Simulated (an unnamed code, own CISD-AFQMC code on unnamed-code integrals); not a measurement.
CH3N, SMILES `[CH]N` (lower singlet) (charge 0, multiplicity 1). This singlet lies 1.52 eV below the relaxed triplet at the level frozen-core CCSD(T)/cc-pVTZ // PBE0-D3(BJ)/def2-TZVP (unnamed code).

Cartesian coordinates (Å):
```xyz
5

C      0.7996    -0.5313     0.0425
N     -0.4105    -0.0530    -0.0019
H      1.4808     0.3412    -0.0026
H     -0.6713     0.9297    -0.0652
H     -1.1986    -0.6866     0.0271
```
Charge 0, multiplicity 1.

Frozen-core correlation energies in cc-pVDZ at a geometry from PBE0-D3(BJ)/def2-TZVP, on an HF energy of -93.98976 Ha (<S^2> = 0.00). Wave-function levels are from the unnamed code, the walk from an own CISD-AFQMC code on the unnamed code integrals (time step 0.005/Ha, trial state from CCSD amplitudes, largest double 0.08).

| level | correlation energy (mHa) |
|---|---|
| MP2 | -289.6 |
| CCSD | -317.0 |
| CCSD(T) | -326.4 |
| CCSDT(Q) | -327.7 |

What correlation energy does phaseless AFQMC give, and where does it lie among these levels?

-327.4 ± 0.4 mHa (one standard error). AFQMC minus each level: MP2 -37.8 mHa, CCSD -10.5 mHa, CCSD(T) -1.0 mHa, CCSDT(Q) +0.3 mHa.
